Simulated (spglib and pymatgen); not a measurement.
Zn2InCuS4 in I-42m

Space group I-42m (No. 121); a = b = 5.509 Å, c = 11.027 Å, α = β = γ = 90.00°

```tsv
atom	site	symmetry	x	y	z
Zn	4d	-4..	0.0000	0.5000	0.2500
In	2b	-42m	0.0000	0.0000	0.5000
Cu	2a	-42m	0.0000	0.0000	0.0000
S	8i	..m	0.2358	0.2358	0.1286
```

Q: List all atoms of the conventional cell.

A: 16 atoms, in fractional coordinates:

| atom | x | y | z |
|---|---|---|---|
| Zn | 0.0000 | 0.5000 | 0.2500 |
| Zn | 0.0000 | 0.5000 | 0.7500 |
| Zn | 0.5000 | 0.0000 | 0.2500 |
| Zn | 0.5000 | 0.0000 | 0.7500 |
| In | 0.0000 | 0.0000 | 0.5000 |
| In | 0.5000 | 0.5000 | 0.0000 |
| Cu | 0.0000 | 0.0000 | 0.0000 |
| Cu | 0.5000 | 0.5000 | 0.5000 |
| S | 0.2358 | 0.2358 | 0.1286 |
| S | 0.2358 | 0.7642 | 0.8714 |
| S | 0.2642 | 0.2642 | 0.6286 |
| S | 0.2642 | 0.7358 | 0.3714 |
| S | 0.7358 | 0.2642 | 0.3714 |
| S | 0.7358 | 0.7358 | 0.6286 |
| S | 0.7642 | 0.2358 | 0.8714 |
| S | 0.7642 | 0.7642 | 0.1286 |

The structure is the DFT-relaxed one (GGA, GGA+U or r2SCAN) of Materials Project entry mp-1215696. (spglib and pymatgen; tolerance 0.01 Å.)
